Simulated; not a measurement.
Related cells compared by their volume per atom.

Cell A: B (R-3m), 12 atoms in the cell, k-point mesh 8×8×8 on the run's own vectors.
```
B
1.0
   -2.44947     4.24261     0.00000
   -4.89894     0.00000     0.00000
   -2.44947     1.41420     4.18205
B
12
Direct
  0.65408   0.01027   0.32539
  0.01027   0.01027   0.32539
  0.01027   0.65408   0.32539
  0.34592   0.98973   0.67461
  0.98973   0.34592   0.67461
  0.98973   0.98973   0.67461
  0.63063   0.22102   0.92732
  0.22102   0.22102   0.92732
  0.22102   0.63063   0.92732
  0.36937   0.77898   0.07268
  0.77898   0.36937   0.07268
  0.77898   0.77898   0.07268
```

Cell B: B (Pnnm), 28 atoms in the cell; this is a cell whose start was taken from, or built on, an entry of a structure database, and that this text hasn't matched to a measured one, k-point mesh 7×6×5 on the run's own vectors.
```xyz
28
Lattice="5.0404 0.0000 0.0000 0.0000 5.6082 0.0000 0.0000 0.0000 6.9238" Properties=species:S:1:pos:R:3 pbc="T T T"
B      3.2904     5.0887     2.0148
B      1.7500     0.5195     4.9090
B      1.7500     0.5195     2.0148
B      3.2904     5.0887     4.9090
B      0.7702     3.3236     1.4471
B      4.2702     2.2846     5.4767
B      4.2702     2.2846     1.4471
B      0.7702     3.3236     5.4767
B      0.7457     4.3253     0.0000
B      4.2947     1.2829     0.0000
B      3.2659     4.0870     3.4619
B      1.7745     1.5212     3.4619
B      4.2120     5.5628     3.4619
B      0.8284     0.0455     3.4619
B      1.6918     2.8496     0.0000
B      3.3486     2.7587     0.0000
B      1.7107     4.3805     2.5920
B      3.3297     1.2277     4.3318
B      3.3297     1.2277     2.5920
B      1.7107     4.3805     4.3318
B      4.2309     4.0318     0.8699
B      0.8095     1.5764     6.0539
B      0.8095     1.5764     0.8699
B      4.2309     4.0318     6.0539
B      0.8576     2.9201     3.4619
B      4.1828     2.6881     3.4619
B      3.3778     5.4922     0.0000
B      1.6626     0.1160     0.0000
```

Plane-wave PAW calculations with the program, its default PAW set. Each column's cells are at rest at that level. The structures are the rest points that the relaxations reached, not proven lowest. Larger cells are relaxed from a start prepared with the learned potential CHGNet, on a coarser mesh till forces fall under 0.03 eV/Å, which some starts already meet. The meshes named are those of the closing points.

Values (Å³):

| system | PBE | r2SCAN (own geometry) |
|---|---|---|
| A | 7.24 | 7.22 |
| B | 6.99 | 6.98 |

With PBE the value of A exceeds that of B by 0.25 Å³. With r2SCAN (own geometry) the value of A exceeds that of B by 0.24 Å³.
